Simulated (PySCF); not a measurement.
Gas-phase reaction: GeO₂ + 3 GeF₄ → 2 O + 4 GeF₃

Energies from PySCF (xtb for GFN2), thermal terms from the rigid-rotor harmonic-oscillator model, ideal gas at 1 bar. † marks an energy on the PBE0/def2-TZVP geometry and frequencies; other levels use their own. CCSD(T) freezes the core. 6-31G* has spherical d functions here. Open shells (unrestricted): O (multiplicity 3), GeF₃ (multiplicity 2); the rest are closed-shell singlets. GFN2 has no spin-polarisation term. Spin-orbit splitting is ignored; it lowers the true energy and changes the entropy of O. B3LYP is the form with VWN-RPA correlation. Ge: all electrons, no relativistic terms. GeO₂, GeF₃: computed as isolated molecules; such fragments, hydroxides, amides, oligomers or adducts are transient or little studied in the gas. CCSD(T) isn't extrapolated to the basis-set limit. Warning, large T1 diagnostic: GeO₂ (CCSD(T)/def2-TZVPP†).

| level | ΔH°(298 K), kJ |
|---|---|
| B3LYP/6-31G* | 1067 |
| BLYP/def2-TZVP† | (withheld) |
| CCSD(T)/def2-TZVPP† | (withheld) |
| GFN2-xTB | 1558 |
| HF/def2-TZVP† | (withheld) |
| PBE/def2-SVP | 1178 |
| PBE/def2-TZVP† | 1179 |
| r2SCAN/def2-TZVP† | 1142 |
| LDA/def2-TZVP† | 1405 |
| ωB97M-V/def2-TZVP† | (withheld) |
| ωB97X-V/def2-TZVP† | 1168 |

**Question.** Complete the blanks.

**Answer.** 
- BLYP/def2-TZVP†, ΔH°(298 K), kJ: 1125
- CCSD(T)/def2-TZVPP†, ΔH°(298 K), kJ: 1200
- HF/def2-TZVP†, ΔH°(298 K), kJ: 582
- ωB97M-V/def2-TZVP†, ΔH°(298 K), kJ: 1144
